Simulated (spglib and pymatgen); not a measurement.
```cif
data_Nd16O56Zr16
_chemical_formula_sum 'Nd16 Zr16 O56'
_space_group_name_H-M_alt 'Fd-3m :1'
_space_group_IT_number 227
_space_group_name_Hall 'F 4d 2 3 -1d'
_cell_length_a 10.70390
_cell_length_b 10.70390
_cell_length_c 10.70390
_cell_angle_alpha 90.000
_cell_angle_beta 90.000
_cell_angle_gamma 90.000
loop_
_atom_site_label
_atom_site_type_symbol
_atom_site_symmetry_multiplicity
_atom_site_Wyckoff_symbol
_atom_site_fract_x
_atom_site_fract_y
_atom_site_fract_z
_atom_site_occupancy
Nd1 Nd 16 d 0.62500 0.62500 0.62500 1
Zr1 Zr 16 c 0.12500 0.12500 0.12500 1
O1 O 8 b 0.50000 0.50000 0.50000 1
O2 O 48 f 0.00000 0.00000 0.20962 1
```

Problem. Do the factor-group analysis of the Γ-point phonons.

Solution. Point group m-3m, 22 atoms in the primitive cell, 66 modes. Γ = A1g + Eg + 2T1g + 4T2g + 3A2u + 3Eu + 8T1u + 4T2u. Acoustic: T1u. IR active: 7T1u. Raman active: A1g + Eg + 4T2g. Silent: 2T1g + 3A2u + 3Eu + 4T2u. (Labels as in phonopy's character tables, standard setting.)

Coordinates from mp-5977 of the Materials Project (computed, not measured). (spglib and pymatgen; tolerance 0.01 Å.)
